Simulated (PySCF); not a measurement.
Gas-phase reaction: 2 WO₂(OH)₂ + 2 O = W₂O₆ + 2 H₂O₂

Energies from PySCF, thermal terms from the rigid-rotor harmonic-oscillator model, ideal gas at 1 bar. † marks an energy on the PBE0/def2-TZVP geometry and frequencies; other levels use their own. Open shells (unrestricted): O (multiplicity 3); the rest are closed-shell singlets. Spin-orbit splitting is ignored; it lowers the true energy and changes the entropy of O. W: scalar-relativistic def2 core potential, no spin-orbit coupling. W₂O₆: computed as isolated molecules; such fragments, hydroxides, amides, oligomers or adducts are transient or little studied in the gas.

| level | ΔH°(298 K), kJ |
|---|---|
| BLYP/def2-TZVP† | ___ |
| PBE/def2-TZVP† | -208 |
| PBE0/def2-TZVP | ___ |
| r2SCAN/def2-TZVP† | -123 |
| ωB97M-V/def2-TZVP† | -122 |

Task: Some entries are withheld; supply them.

Result: 
- BLYP/def2-TZVP†, ΔH°(298 K), kJ: -162
- PBE0/def2-TZVP, ΔH°(298 K), kJ: -109
